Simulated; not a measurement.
## How many bands does the GW gap of WSeTe/WSeTe (multilayer of trigonal-prismatic sheets) need?

Wanted: a G0W0 gap for WSeTe/WSeTe (multilayer of trigonal-prismatic sheets) that is converged in bands and cutoff, or an estimate of the limit.

Program: an electronic-structure code. Level of theory: G0W0 on PBEsol, plane waves, PAW; PAW set soft_1. Results are calculated unless marked as measured.

**1. The structure**

The cell holds 6 atoms: 2 W, 2 Se and 2 Te. Cell: a = 3.338 Å, b = 3.338 Å, c = 43.100 Å, α = 90.0°, β = 90.0°, γ = 120.0°. Regions: layer 1 (WSeTe), 3 atoms (1 W, 1 Se and 1 Te); layer 2 (WSeTe), 3 atoms (1 W, 1 Se and 1 Te). Vacuum lies along c.

The structure was relaxed with PBEsol-D3(BJ). The runs that relaxed it are not among those shown. Spin-orbit coupling is left out unless a step names it. The Coulomb interaction is cut off across the vacuum.

**2. 204 empty bands, screening to 36 eV**

G0W0 replaces the xc potential by the self-energy, built once from these orbitals. Only a window of levels is corrected, while the sums run over the empty bands that the input names. This step takes PAW set soft_1 files.

File input.yaml:

```yaml
crystal:
  lattice:
    - [3.3381685481, 0.0, 0.0]
    - [-1.6690842741, 2.8909387648, 0.0]
    - [0.0, 0.0, 43.1]
  atoms:
    - { symbol: W, position: [0.3333333333, 0.6666666667, 0.4280270667] }
    - { symbol: Se, position: [0.6666666667, 0.3333333333, 0.4658716823] }
    - { symbol: Te, position: [0.6666666667, 0.3333333333, 0.3844473723] }
    - { symbol: W, position: [0.6666666667, 0.3333333333, 0.5777427497] }
    - { symbol: Se, position: [0.3333333333, 0.6666666667, 0.6155526277] }
    - { symbol: Te, position: [0.3333333333, 0.6666666667, 0.5340792622] }
  periodic: [true, true, false]
kpoints:
  mp_grid: { grid: [6, 6, 1] }
hamiltonian:
  xc: pbesol
  pseudopotentials: { kind: paw, paw: { folder: soft_1 }, xc_functional: pbe }
scf:
  occupations: { method: fixed }
gw:
  n_empty_bands: 204
  ecut_chi: 36
  qp_bands: [v2, c2]
  qp_kpoints: band_edges
  screening: { model: contour_deformation }
```

The run is started by

```console
$ dft run input.yaml --threads 4 --pin off --max-ram 17510MiB --backend cpu --events-out ev --progress --plain --runs-dir out
```

Numbers of over 12 decimals in the logs are rounded to 6 here.

Output:

```text
Engine: dft, aarch64-unknown-linux-gnu
Pseudopotentials: kind: paw
Pseudopotential: W, paw, valence charge 14, recommended cutoff 420 eV (normal), soft_1/W.paw
Pseudopotential: Se, paw, valence charge 16, recommended cutoff 420 eV (normal), soft_1/Se.paw
Pseudopotential: Te, paw, valence charge 16, recommended cutoff 420 eV (normal), soft_1/Te.paw
Functional definition: PBEsol
  exchange = pbesol_x
  correlation = pbesol_c
Crystal: 6 atoms, lattice volume = 415.934 Å³
Basis set: ecut = 420 eV, 8245 PW (Γ)
Bands: 56, of which v1, the nominal top of the filled ones, is band 46 counted from 1 (45 counted from 0)
Symmetry: 6 space group operations
Space group: P3m1 (ITA 156), of the structure as read, at distance tolerance 7.5e-5 Å
k-points: 7 of 36 (time reversal used)
Non-local potential: W, projectors of the file, l = 0: 3, l = 1: 2, l = 2: 2, l = 3: 1
Non-local potential: Se, projectors of the file, l = 0: 2, l = 1: 2, l = 2: 3, l = 3: 1
Non-local potential: Te, projectors of the file, l = 0: 2, l = 1: 2, l = 2: 2, l = 3: 1
PAW form: soft (Blöchl's): semilocal exchange-correlation on the pseudo side does not see the compensation charge
PAW frozen core: W, regenerated for the run's functional, and the local potential with it (the file was generated under x = pbe(κ = 0.804, μ = 0.219515), c = pbe(β = 0.066725))
PAW frozen core: Se, regenerated for the run's functional, and the local potential with it (the file was generated under x = pbe(κ = 0.804, μ = 0.219515), c = pbe(β = 0.066725))
PAW frozen core: Te, regenerated for the run's functional, and the local potential with it (the file was generated under x = pbe(κ = 0.804, μ = 0.219515), c = pbe(β = 0.066725))
PAW one-centre angular grid: W, 590 points (default); XC on 64 Gauss nodes
PAW one-centre angular grid: Se, 590 points (default); XC on 64 Gauss nodes
PAW one-centre angular grid: Te, 590 points (default); XC on 64 Gauss nodes
Initial density: superposition of atomic densities (neutral atoms: chi_scale 0, normalization atom)
Initial wavefunctions: pseudopotential atomic-orbital guess
Functional: x = pbesol(κ = 0.804, μ = 0.123457), c = pbesol(β = 0.046)
SCF iter   1: F=—  HF=-45169.456219 eV  |F-HF|=—  |Δ(HF+E_count)|=         —  Δρ=1.79e-2  dr2=5.36e0  ethr=3.10e-3  ⟨swp⟩=6.7  Hψ=1740  notcnv=0  defer=52
preconditioner: auto → Resta (q_TF=auto, 2.122 Å⁻¹)  ε∞=2.6  [insulator: Δε(μ)=1.045 eV  Ē_g=8.643 eV  n_scr=28 (ndim 8)  ℏωp=10.9 eV  f_vac=0.679  ε∞_Penn≈2.6  vacuum switching on, ρ_ref=5.4e-3 e/Å³]
SCF iter   2: F=—  HF=-45169.594095 eV  |F-HF|=—  |Δ(HF+E_count)|=   1.38e-1  Δρ=2.45e-2  dr2=1.47e2  ethr=3.10e-3  ⟨swp⟩=5.0  Hψ=801  notcnv=0  defer=50  recentre
SCF iter   3: F=—  HF=-45169.168339 eV  |F-HF|=—  |Δ(HF+E_count)|=   4.26e-1  Δρ=1.49e-2  dr2=4.79e0  ethr=3.10e-3  ⟨swp⟩=4.9  Hψ=740  notcnv=0  defer=51
SCF iter   4: F=—  HF=-45168.891502 eV  |F-HF|=—  |Δ(HF+E_count)|=   2.77e-1  Δρ=1.13e-2  dr2=2.90e0  ethr=3.10e-3  ⟨swp⟩=1.9  Hψ=534  notcnv=0  defer=48
SCF iter   5: F=—  HF=-45168.589131 eV  |F-HF|=—  |Δ(HF+E_count)|=   3.02e-1  Δρ=4.55e-3  dr2=3.11e-1  ethr=3.10e-3  ⟨swp⟩=3.0  Hψ=524  notcnv=0  defer=50
SCF iter   6: F=—  HF=-45168.549864 eV  |F-HF|=—  |Δ(HF+E_count)|=   3.93e-2  Δρ=1.80e-3  dr2=3.59e-2  ethr=3.38e-4  ⟨swp⟩=3.0  Hψ=664  notcnv=0  defer=52
SCF iter   7: F=—  HF=-45168.547826 eV  |F-HF|=—  |Δ(HF+E_count)|=   2.04e-3  Δρ=9.41e-4  dr2=1.39e-2  ethr=3.90e-5  ⟨swp⟩=4.1  Hψ=666  notcnv=0  defer=56
SCF iter   8: F=—  HF=-45168.546894 eV  |F-HF|=—  |Δ(HF+E_count)|=   9.32e-4  Δρ=4.75e-4  dr2=2.50e-3  ethr=1.51e-5  ⟨swp⟩=3.7  Hψ=560  notcnv=0  defer=56
SCF iter   9: F=—  HF=-45168.546806 eV  |F-HF|=—  |Δ(HF+E_count)|=   8.77e-5  Δρ=2.34e-4  dr2=5.58e-4  ethr=2.71e-6  ⟨swp⟩=3.1  Hψ=672  notcnv=0  defer=56
SCF iter  10: F=—  HF=-45168.546824 eV  |F-HF|=—  |Δ(HF+E_count)|=   1.79e-5  Δρ=1.32e-4  dr2=1.69e-4  ethr=6.07e-7  ⟨swp⟩=3.6  Hψ=668  notcnv=0  defer=52
SCF iter  11: F=—  HF=-45168.546842 eV  |F-HF|=—  |Δ(HF+E_count)|=   1.81e-5  Δρ=7.04e-5  dr2=8.42e-5  ethr=1.84e-7  ⟨swp⟩=3.9  Hψ=780  notcnv=0  defer=53
SCF iter  12: F=—  HF=-45168.546843 eV  |F-HF|=—  |Δ(HF+E_count)|=   6.92e-7  Δρ=2.64e-5  dr2=2.22e-5  ethr=9.15e-8  ⟨swp⟩=2.6  Hψ=520  notcnv=0  defer=50
SCF iter  13: F=—  HF=-45168.546843 eV  |F-HF|=—  |Δ(HF+E_count)|=   3.19e-7  Δρ=1.32e-5  dr2=1.32e-6  ethr=2.41e-8  ⟨swp⟩=2.9  Hψ=532  notcnv=0  defer=46
SCF iter  14: F=—  HF=-45168.546844 eV  |F-HF|=—  |Δ(HF+E_count)|=   6.52e-7  Δρ=7.25e-6  dr2=8.88e-7  ethr=1.43e-9  ⟨swp⟩=4.3  Hψ=819  notcnv=0  defer=46
SCF iter  15: F=-45168.546844 eV  HF=-45168.546844 eV  |F-HF|=2.34e-9  |Δ(HF+E_count)|=   2.19e-7  Δρ=1.76e-6  dr2=5.33e-8  ethr=1.09e-10  ⟨swp⟩=23.1  Hψ=2686  notcnv=0
SCF 1 converged in 15 iterations: F = -45168.546844 eV  dr2 = 5.33e-8
  greatest PAW one-centre occupation: 1.000 electrons in one spin orbital (limit 2), on the Se atom at site 1 (counted from 0), in its partial waves of l = 2
NSCF: frozen V_eff on 7 k-points
G₀W₀ screening: q 1/7
[... further progress lines ...]
SCF converged after 15 iterations
Free energy (F): -45168.546844 eV
Harris-Foulkes:  -45168.546844 eV  (|F-HF|=2.34e-9)
Internal energy: -45168.546844 eV  (E = F + TS)
E sigma→0 (E₀):  -45168.546844 eV
Fermi energy:    -4.662158 eV
--- Per-component energies (eV) ---
  E_band       = -3066.906741
  E_kinetic    = 1419.245590
  E_local      = -537667.286128  (includes V_loc(G=0)·N_el)
  E_nonlocal   = -611.538035
  E_hartree    = 268073.493665
  E_xc         = -947.250494
  E_vxc        = -851.174013  (∫ρ·V_xc dr)
  E_paw        = -30264.452678  (= ΣΔE_a)
  E_vpaw       = -1503.104912  (= ΣTr[D̂ρ^β])
  E_aug_tail   = -0.000274  (compensation charges beyond the density's cutoff)
  E_ewald      = 254826.031268
  E_core_change = 3.210242  (= ΣΔE_core)
  E_smearing   = -0.000000  (= −TS)
  E_closure    = -0.000000  (closes the sum)
  Σ components = -45168.546844   (vs F -45168.546844, Δ=0.00e0)
--- Band table (eV; the first three rows and the last of 7) ---
  k-point 0: bands = [... 42 lower, -5.3874, -5.3874, -5.2935, -4.6622, -2.2160 (-2.2160°), -2.2160 (-2.2160°), -1.5852 (-1.5851°), -1.5852 (-1.5851°), ... 6 higher]
  k-point 1: bands = [... 42 lower, -6.0364, -5.7331, -5.3892, -5.1551, -2.9167, -2.5118, -2.3636, -2.2457, ... 6 higher]
  k-point 2: bands = [... 42 lower, -6.2614, -5.8976, -5.8415, -5.3398, -3.4140, -2.8907, -2.7942, -2.3213, ... 6 higher]
  k-point 6: bands = [... 42 lower, -7.3038, -6.7839, -5.2757, -4.7413, -3.5801, -3.0913, -3.0403, -2.1605, ... 6 higher]
  ° read free of the cell's end (the report's vacuum.weakly_bound_levels)
--- G₀W₀: contour deformation, 7 samples at zero and on the imaginary axis and 1 off it, 36 q-points, 204 empty bands' worth ---
  eigenvalues of the whole cell's RPA ε∞ on this k-mesh (on a slab, of 1 + 4πα/V) = 1.2707, 6.1752, 6.1752; static W/v taken at q = 0 is 0.314689
  bands read: the sum over 250 bands ends inside a degenerate multiplet in 1 slot, whose members it reads at an even weight; the widest, k=0: bands 250 to 251 (counted from 1) at 1/2 each
  gw.qp_kpoints: band_edges: 7 of 7 stored k-points solved, in 1 pass; an edge of the gap read off the rows below is read off those points alone
    ik  band        ε_KS         Σx   Σc(E_QP)       V_xc       Z   E_QP_lin       E_QP  E_QP is
     0    45     -5.2935   -17.4880     1.4916   -16.2182  0.7449    -5.0727    -5.0716  root
     0    46     -4.6622   -18.6453     0.9628   -18.1367  0.7529    -4.2110    -4.2080  root
     0    47     -2.2160   -13.8851    -3.3708   -18.1596  0.7457    -1.2821    -1.3123  root
     0    48     -2.2160   -13.8851    -3.3708   -18.1596  0.7457    -1.2821    -1.3123  root
     1    45     -5.3892   -17.9364     1.5445   -16.6903  0.7558    -5.0925    -5.0909  root
     1    46     -5.1551   -18.4693     1.3934   -17.4125  0.7406    -4.8208    -4.8185  root
     1    47     -2.9167   -12.8240    -3.2462   -16.9026  0.7516    -2.0601    -2.0843  root
     1    48     -2.5118   -13.3901    -3.4469   -17.7383  0.7533    -1.5841    -1.6105  root
     2    45     -5.8415   -18.1067     1.7207   -16.6620  0.7287    -5.5676    -5.5655  root
     2    46     -5.3398   -18.3611     1.6644   -17.0323  0.7529    -5.0064    -5.0041  root
     2    47     -3.4140   -13.3256    -3.3660   -17.5087  0.7486    -2.5754    -2.5969  root
     2    48     -2.8907   -14.9789    -3.5039   -19.4124  0.7360    -1.9322    -1.9611  root
     3    45     -5.6586   -17.4509     1.7301   -15.9142  0.7401    -5.4662    -5.4652  root
     3    46     -5.0574   -17.4682     1.6684   -16.0833  0.7636    -4.7754    -4.7738  root
     3    47     -2.9214   -12.5515    -3.6777   -17.0162  0.7437    -2.1124    -2.1344  root
     3    48     -2.8118   -16.3784    -3.9372   -21.3229  0.7249    -1.7634    -1.8045  root
     4    45     -5.7076   -18.8027     1.5143   -17.6583  0.7436    -5.3404    -5.3377  root
     4    46     -5.1468   -18.7970     1.4944   -17.6694  0.7424    -4.7827    -4.7800  root
     4    47     -3.7875   -13.2102    -2.9486   -16.9394  0.7563    -2.9902    -3.0069  root
     4    48     -3.1899   -13.4709    -3.1935   -17.5155  0.7546    -2.3165    -2.3388  root
     5    45     -5.6024   -17.8027     1.2356   -16.9034  0.7455    -5.2683    -5.2661  root
     5    46     -5.0533   -17.7732     1.1859   -16.9359  0.7458    -4.7070    -4.7047  root
     5    47     -3.3507   -13.9635    -3.3025   -18.0959  0.7462    -2.4983    -2.5209  root
     5    48     -2.8332   -13.7073    -3.3930   -17.9403  0.7485    -1.9701    -1.9932  root
     6    45     -5.2757   -17.6813     0.8447   -17.1986  0.7446    -4.9158    -4.9136  root
     6    46     -4.7413   -17.5691     0.7256   -17.2413  0.7465    -4.3460    -4.3435  root
     6    47     -3.5801   -15.2602    -3.3775   -19.5884  0.7409    -2.6022    -2.6294  root
     6    48     -3.0913   -12.8322    -3.2871   -16.8905  0.7561    -2.3035    -2.3201  root
```

The job ended after 2.5 min (4 threads of Arm Neoverse V1, shared host; peak memory 2.5 GiB; 9.4 min of CPU time).

Reading the cycles: dr2 is the Hartree energy of the density residual (eV), the measure of convergence; HF is the Harris–Foulkes estimate of the energy, which meets the free energy F at convergence.

This step gave:

```yaml
bands_summed: 250
plane_waves_in_the_screening_matrix: 217
q_points_in_the_mesh: 36
g0w0_gap_on_the_mesh: 1.201 eV
k_of_the_valence_top: 0, 0, 0
k_of_the_conduction_bottom: 0.1667, 0.1667, 0
starting_gap_on_the_mesh: 0.8746 eV
z_at_the_valence_top: 0.7529
z_at_the_conduction_bottom: 0.7563
least_direct_g0w0_gap_on_the_computed_points: 1.714 eV
```

The gap on the mesh goes from 0.87 eV to 1.20 eV, a correction of +0.33 eV. Between the two edge states, bare exchange in place of the xc potential would open the gap by 4.24 eV, and correlation takes back 3.91 eV.

**3. 494 empty bands, screening to 65 eV**

Bands and screening cutoff are moved together, since each hides the error of the other.

Edit input.yaml of step 2 so:

```diff
@@ -20,5 +20,6 @@
   occupations: { method: fixed }
+  convergence: { dr2_threshold: 1.0e-10 }
 gw:
-  n_empty_bands: 204
-  ecut_chi: 36
+  n_empty_bands: 494
+  ecut_chi: 65.0
   qp_bands: [v2, c2]
```

Output:

```text
[...]
Crystal: 6 atoms, lattice volume = 415.934 Å³
Basis set: ecut = 420 eV, 8245 PW (Γ)
Bands: 56, of which v1, the nominal top of the filled ones, is band 46 counted from 1 (45 counted from 0)
Symmetry: 6 space group operations
[...]
k-points: 7 of 36 (time reversal used)
[...]
SCF iter   1: F=—  HF=-45169.456219 eV  |F-HF|=—  |Δ(HF+E_count)|=         —  Δρ=1.79e-2  dr2=5.36e0  ethr=3.10e-3  ⟨swp⟩=6.7  Hψ=1740  notcnv=0  defer=52
[...]
SCF iter  20: F=-45168.546844 eV  HF=-45168.546844 eV  |F-HF|=3.42e-10  |Δ(HF+E_count)|=  1.82e-10  Δρ=4.33e-8  dr2=1.11e-11  ethr=1.00e-12  ⟨swp⟩=24.0  Hψ=2305  notcnv=0
SCF 1 converged in 20 iterations: F = -45168.546844 eV  dr2 = 1.11e-11
[...]
NSCF: frozen V_eff on 7 k-points
G₀W₀ screening: q 1/7
[... further progress lines ...]
SCF converged after 20 iterations
Free energy (F): -45168.546844 eV
[...]
Internal energy: -45168.546844 eV  (E = F + TS)
E sigma→0 (E₀):  -45168.546844 eV
Fermi energy:    -4.661669 eV
[...]
--- Band table (eV; the first three rows and the last of 7) ---
  k-point 0: bands = [... 42 lower, -5.3868, -5.3868, -5.2930, -4.6617, -2.2155 (-2.2155°), -2.2155 (-2.2155°), -1.5846 (-1.5846°), -1.5846 (-1.5846°), ... 6 higher]
  k-point 1: bands = [... 42 lower, -6.0359, -5.7326, -5.3887, -5.1546, -2.9163, -2.5113, -2.3632, -2.2452, ... 6 higher]
  k-point 2: bands = [... 42 lower, -6.2610, -5.8972, -5.8409, -5.3393, -3.4135, -2.8903, -2.7937, -2.3208, ... 6 higher]
  k-point 6: bands = [... 42 lower, -7.3033, -6.7834, -5.2752, -4.7408, -3.5797, -3.0908, -3.0398, -2.1600, ... 6 higher]
  ° read free of the cell's end (the report's vacuum.weakly_bound_levels)
[...]
0    45     -5.2930   -17.4880     1.2036   -16.2182  0.7385    -5.3592    -5.3591  root
     0    46     -4.6617   -18.6453     0.6204   -18.1366  0.7453    -4.5501    -4.5498  root
     0    47     -2.2155   -13.8851    -3.7061   -18.1595  0.7378    -1.6367    -1.6473  root
     0    48     -2.2155   -13.8851    -3.7061   -18.1595  0.7378    -1.6367    -1.6473  root
     1    45     -5.3887   -17.9365     1.2188   -16.6904  0.7492    -5.4161    -5.4160  root
     1    46     -5.1546   -18.4692     1.0882   -17.4123  0.7334    -5.1233    -5.1233  root
     1    47     -2.9163   -12.8240    -3.5600   -16.9026  0.7451    -2.3893    -2.3977  root
     1    48     -2.5113   -13.3902    -3.7618   -17.7384  0.7464    -1.9150    -1.9250  root
[...]
6    45     -5.2752   -17.6813     0.5412   -17.1986  0.7380    -5.2167    -5.2167  root
     6    46     -4.7408   -17.5691     0.4189   -17.2413  0.7399    -4.6498    -4.6496  root
     6    47     -3.5797   -15.2602    -3.7125   -19.5884  0.7323    -2.9539    -2.9639  root
     6    48     -3.0908   -12.8322    -3.5634   -16.8906  0.7503    -2.5900    -2.5959  root
```

The job ended after 13 min (4 threads; peak memory 5.9 GiB).

This step gave:

```yaml
bands_summed: 540
plane_waves_in_the_screening_matrix: 489
q_points_in_the_mesh: 36
g0w0_gap_on_the_mesh: 1.249 eV
k_of_the_valence_top: 0, 0, 0
k_of_the_conduction_bottom: 0.1667, 0.1667, 0
starting_gap_on_the_mesh: 0.8746 eV
z_at_the_valence_top: 0.7453
z_at_the_conduction_bottom: 0.7498
least_direct_g0w0_gap_on_the_computed_points: 1.686 eV
```

Against the run with 6×6×1 mesh, 204 empty bands, screening to 36 eV, PAW set soft_1 files, the gap moves by +0.05 eV.

**4. The runs together**

Times are wall times on 4 threads of Arm Neoverse V1, shared host, good to a factor of about two.

| mesh | files | frequency | bands summed | cutoff (eV) | start (eV) | G0W0 (eV) | time | host memory (GiB) |
| --- | --- | --- | --- | --- | --- | --- | --- | --- |
| 6×6×1 | PAW set soft_1 | contour deformation | 250 | 36 | 0.875 | 1.201 | 2.5 min | 2.5 |
| 6×6×1 | PAW set soft_1 | contour deformation | 540 | 65 | 0.875 | 1.249 | 13 min | 5.9 |

How the two edges are built up, in eV (the quasiparticle level is the starting level plus Σx plus Σc less Vxc):

| run | edge | start | Σx | Σc | Vxc | Z | QP |
| --- | --- | --- | --- | --- | --- | --- | --- |
| 250 bands | valence top | -4.66 | -18.65 | 0.96 | -18.14 | 0.75 | -4.21 |
| 250 bands | conduction bottom | -3.79 | -13.21 | -2.95 | -16.94 | 0.76 | -3.01 |
| 540 bands | valence top | -4.66 | -18.65 | 0.62 | -18.14 | 0.75 | -4.55 |
| 540 bands | conduction bottom | -3.79 | -13.21 | -3.24 | -16.94 | 0.75 | -3.30 |

**5. Summary of results**

```json
{
 "250 bands, 36 eV": "1.201 eV",
 "540 bands, 65 eV": "1.249 eV",
 "estimated limit in bands and cutoff": "1.29 eV",
 "mesh and start": "6×6×1, PBEsol"
}
```

In words: A line in one over the bands through the two rungs gives 1.29 eV, +0.04 eV from the top rung; with two points alone it is an unchecked estimate. The rungs stand 0.09 eV (250 bands) and 0.04 eV (540 bands) from it. From 250 to 540 bands the gap moves by +0.05 eV while the time grows 5.2-fold. Σc changes by −0.34 eV at the valence top and −0.29 eV at the conduction bottom, so the levels themselves move more than the gap between them. The 6×6×1 mesh misses a band edge: over a band path and the mesh of a run apart the PBEsol gap is 0.82 eV, so the G0W0 gap over the zone may lie about 0.06 eV below its value on the mesh. The mesh in the plane is coarse for a sheet; gap and any exciton binding can still move on denser ones. The many-body steps are scalar-relativistic: spin-orbit coupling is not in them.

[Paths, hosts, dates, memory and timing lines, banners, echoed tables and standing remarks are left out of the program output.]

[Logs are printed without paths, hosts, clocks, repeated set-up lines and the standing remarks that a program may print on its own settings, such as how far it seeks lower states.]

[Runs of the session that timed out or met a known fault of the program may be left out.]

[Cells called generated may have been cut or substituted from an entry of the Crystallography Open Database or the Materials Project.]

[Hosts, paths, dates, database ids (printed as entryN), source tags and the programs' standing remarks are cut or masked in the printed files.]
